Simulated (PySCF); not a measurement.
Gas-phase reaction: PO + OH = HPO₂

Computed with PySCF and rigid-rotor harmonic-oscillator thermochemistry at 1 bar. † marks an energy on the PBE0/def2-TZVP geometry and frequencies; other levels use their own. CCSD(T) freezes the core. 6-31G* has spherical d functions here. Open shells (unrestricted): PO (multiplicity 2, electronic degeneracy 4), OH (multiplicity 2, electronic degeneracy 4); the rest are closed-shell singlets. Spin-orbit splitting is ignored; it lowers the true energy and changes the entropy of PO, OH. B3LYP is the form with VWN-RPA correlation. HPO₂: computed as isolated molecules; such fragments, hydroxides, amides, oligomers or adducts are transient or little studied in the gas. CCSD(T) isn't extrapolated to the basis-set limit; its ΔH°(298 K) is -411.0 kJ in def2-SVP and -453.3 kJ in def2-TZVPP. The harmonic model lacks anharmonicity and excited electronic states, which grow with temperature; levels with a mode under 35 cm⁻¹ are left out. Internal rotation in HPO₂ is treated as a harmonic vibration of one conformer, which makes the entropy rough.

ΔH° and ΔS° at 298 K: B3LYP/6-31G* -433 kJ, -146 J/K; BLYP/def2-TZVP† -447 kJ, -146 J/K; CCSD(T)/def2-TZVPP† -453 kJ, -146 J/K; HF/6-31G* -302 kJ, -147 J/K; HF/def2-TZVP† -323 kJ, -146 J/K.

**Question.** With the heat capacities included, give log10 K (1 bar) at 600, 1200, 1600, 1800, 2000 K from B3LYP/6-31G*, BLYP/def2-TZVP†, CCSD(T)/def2-TZVPP†, HF/6-31G*, HF/def2-TZVP†.

**Answer.** 
```json
[
 {"T (K)": "600", "B3LYP/6-31G*": "30.0", "BLYP/def2-TZVP†": "31.2", "CCSD(T)/def2-TZVPP†": "31.8", "HF/6-31G*": "18.5", "HF/def2-TZVP†": "20.4"},
 {"T (K)": "1200", "B3LYP/6-31G*": "11.1", "BLYP/def2-TZVP†": "11.7", "CCSD(T)/def2-TZVPP†": "12.0", "HF/6-31G*": "5.4", "HF/def2-TZVP†": "6.3"},
 {"T (K)": "1600", "B3LYP/6-31G*": "6.5", "BLYP/def2-TZVP†": "6.9", "CCSD(T)/def2-TZVPP†": "7.1", "HF/6-31G*": "2.1", "HF/def2-TZVP†": "2.9"},
 {"T (K)": "1800", "B3LYP/6-31G*": "4.9", "BLYP/def2-TZVP†": "5.3", "CCSD(T)/def2-TZVPP†": "5.5", "HF/6-31G*": "1.0", "HF/def2-TZVP†": "1.7"},
 {"T (K)": "2000", "B3LYP/6-31G*": "3.7", "BLYP/def2-TZVP†": "4.0", "CCSD(T)/def2-TZVPP†": "4.2", "HF/6-31G*": "0.1", "HF/def2-TZVP†": "0.8"}
]
```
